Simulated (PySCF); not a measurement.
Gas-phase reaction: 2 HCl + 3 Si(CH₃)₄ → (CH₃)₂SiCl₂ + 2 (CH₃)₂SiH₂ + 2 C₃H₈

Energies from PySCF (xtb for GFN2), thermal terms from the rigid-rotor harmonic-oscillator model, ideal gas at 1 bar. † marks an energy on the PBE0/def2-TZVP geometry and frequencies; other levels use their own. 6-31G* has spherical d functions here. All species are closed-shell singlets. B3LYP is the form with VWN-RPA correlation. The harmonic model lacks anharmonicity and excited electronic states, which grow with temperature; levels with a mode under 35 cm⁻¹ are left out. Internal rotation in Si(CH₃)₄, (CH₃)₂SiCl₂, (CH₃)₂SiH₂, C₃H₈ is treated as a harmonic vibration of one conformer, which makes the entropy rough.

ΔH° and ΔS° at 298 K: B3LYP/6-31G* -105 kJ, 45 J/K; B3LYP/def2-TZVP† -55 kJ, 47 J/K; GFN2-xTB -350 kJ, 25 J/K; HF/def2-TZVP† -89 kJ, 47 J/K.

With the heat capacities included, give log10 K (1 bar) at 800, 1200, 1400, 1600, 1800 K from B3LYP/6-31G*, B3LYP/def2-TZVP†, GFN2-xTB, HF/def2-TZVP†.


```json
[
 {"T (K)": "800", "B3LYP/6-31G*": "8.3", "B3LYP/def2-TZVP†": "5.2", "GFN2-xTB": "23.5", "HF/def2-TZVP†": "7.4"},
 {"T (K)": "1200", "B3LYP/6-31G*": "5.6", "B3LYP/def2-TZVP†": "3.5", "GFN2-xTB": "15.5", "HF/def2-TZVP†": "4.9"},
 {"T (K)": "1400", "B3LYP/6-31G*": "4.8", "B3LYP/def2-TZVP†": "3.0", "GFN2-xTB": "13.1", "HF/def2-TZVP†": "4.2"},
 {"T (K)": "1600", "B3LYP/6-31G*": "4.1", "B3LYP/def2-TZVP†": "2.6", "GFN2-xTB": "11.4", "HF/def2-TZVP†": "3.7"},
 {"T (K)": "1800", "B3LYP/6-31G*": "3.7", "B3LYP/def2-TZVP†": "2.3", "GFN2-xTB": "10.1", "HF/def2-TZVP†": "3.2"}
]
```
